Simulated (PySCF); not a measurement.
Gas-phase reaction: SnH3Cl = SnHCl + 2 H

Method: PySCF energies (xtb for GFN2) plus ideal-gas RRHO corrections (1 bar). † marks an energy on the PBE0/def2-TZVP geometry and frequencies; other levels use their own. Open shells (unrestricted): H (multiplicity 2); the rest are closed-shell singlets. GFN2 has no spin-polarisation term. B3LYP is the form with VWN-RPA correlation. Sn: scalar-relativistic def2 core potential, no spin-orbit coupling. SnH3Cl, SnHCl: computed as isolated molecules; such fragments, hydroxides, amides, oligomers or adducts are transient or little studied in the gas.

GFN2-xTB gives ΔH°(298 K) = 418 kJ.

Task: What do B3LYP/def2-TZVP†, M06-2X/def2-TZVP†, ωB97M-V/def2-TZVP† give?

Result: B3LYP/def2-TZVP†: 450 kJ; M06-2X/def2-TZVP†: 460 kJ; ωB97M-V/def2-TZVP†: 470 kJ. For scale, ΔH°(298 K) is 418 kJ at this level, 470 kJ at ωB97M-V/def2-TZVP†, and runs from 369 to 510 kJ over the 18 levels computed († marks an energy on the PBE0/def2-TZVP geometry).
